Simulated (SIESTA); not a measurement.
SIESTA run on Li (Im-3m, 1 atom in the cell): self-consistent single point.

Method: GGA PBEsol, numerical atomic orbitals TZDP, PseudoDojo PBEsol standard norm-conserving potentials (rewritten from UPF to PSML) (SIESTA).

The change in words: lattice scaled by 0.98; PAO.BasisSize: DZP → TZDP. Reference geometry:
```xyz
1
Lattice="-1.7502 1.7502 1.7502 1.7502 -1.7502 1.7502 1.7502 1.7502 -1.7502" Properties=species:S:1:pos:R:3 pbc="T T T"
Li     0.0000     0.0000     0.0000
```

Reference input (self-consistent single point, DFT, GGA PBEsol, numerical atomic orbitals DZP, PseudoDojo PBEsol standard norm-conserving potentials (rewritten from UPF to PSML)): XC.functional = GGA; XC.authors = PBEsol; potentials = PseudoDojo PBEsol standard; PAO.BasisSize = DZP; PAO.EnergyShift = 0.01 Ry; MeshCutoff = 300 Ry; kgrid.MonkhorstPack = 13 13 13; OccupationFunction = MP; OccupationMPOrder = 0; ElectronicTemperature = 100 meV; PAO.Polarization.NonPerturbative = true; MaxSCFIterations = 150. This run's input differs from it in these lines:

```diff
@@ -11,5 +11,5 @@
 %block LatticeVectors
-    -1.750235000    1.750235000    1.750235000
-     1.750235000   -1.750235000    1.750235000
-     1.750235000    1.750235000   -1.750235000
+    -1.715230000    1.715230000    1.715230000
+     1.715230000   -1.715230000    1.715230000
+     1.715230000    1.715230000   -1.715230000
 %endblock LatticeVectors
@@ -22,3 +22,3 @@
 XC.authors                   PBEsol
-PAO.BasisSize                DZP
+PAO.BasisSize                TZDP
 PAO.EnergyShift              0.01 Ry
```

The program printed (abridged):

```
        iscf     Eharris(eV)        E_KS(eV)     FreeEng(eV)     dDmax    Ef(eV) dHmax(eV)
   scf:    1     -192.467277     -194.526296     -194.528607  0.851082 -6.149952  0.585017
   scf:    2     -194.526642     -194.526470     -194.528782  0.002645 -6.152464  0.519393
   scf:    3     -194.527662     -194.527101     -194.529432  0.021244 -6.172625  0.002213
   scf:    4     -194.527101     -194.527101     -194.529432  0.000342 -6.173869  0.002528
   scf:    5     -194.527101     -194.527101     -194.529432  0.000108 -6.173806  0.000202
mix: Pulay -- inversion failed, > SVD [rank/size] 2 / 4
   scf:    6     -194.527101     -194.527101     -194.529432  0.000008 -6.173811  0.000001
SCF Convergence by DM+H criterion
max |DM_out - DM_in|         :     0.0000082389
max |H_out - H_in|      (eV) :     0.0000011940
SCF cycle converged after 6 iterations

Using DM_out to compute the final energy and forces

siesta: E_KS(eV) =             -194.5271

siesta: E_KS - E_eggbox =      -194.5271

siesta: Atomic forces (eV/Ang):
     1    0.000000    0.000000   -0.000000
   Tot    0.000000    0.000000   -0.000000
   Max    0.000000
   Res    0.000000    sqrt( Sum f_i^2 / 3N )
   Max    0.000000    constrained

Stress tensor Voigt[x,y,z,yz,xz,xy] (kbar):        3.27        3.27        3.27        0.13        0.13        0.13
(Free)E + p*V (eV/cell)     -194.5706
Target enthalpy (eV/cell)     -194.5294

siesta: Program's energy decomposition (eV):
siesta: FreeEng =      -194.529432

siesta: Stress tensor (static) (eV/Ang**3):
   [... lines left out ...]
siesta: Cell volume =         20.184922 Ang**3
siesta:          -3.26911797         -3.26911797  kBar
   [... lines left out ...]

mulliken: Atomic and Orbital Populations:

Species: Li
Atom  Qatom  Qorb
               1s      2s      2s      2s      2py     2pz     2px     2py
               2pz     2px
   1  3.000   2.002  -0.181   0.321  -0.082   0.255   0.255   0.255   0.059
              0.059   0.059

mulliken: Qtot =        3.000

Mulliken Atomic Populations:
Atom #   charge [q] valence [e]  Species
     1     0.000000    3.000000  Li
 Total     0.000000
```

The run converged in 6 iterations. Against the reference run the pressure goes from -0.60 to -0.33 GPa.

The starting cell has typed, rounded lattice constants, without a prior relaxation at this level. Its lattice was rescaled by up to half a per cent. For this run, on top of that: lattice scaled by 0.98. Values carry the incompleteness of an atom-centred basis.
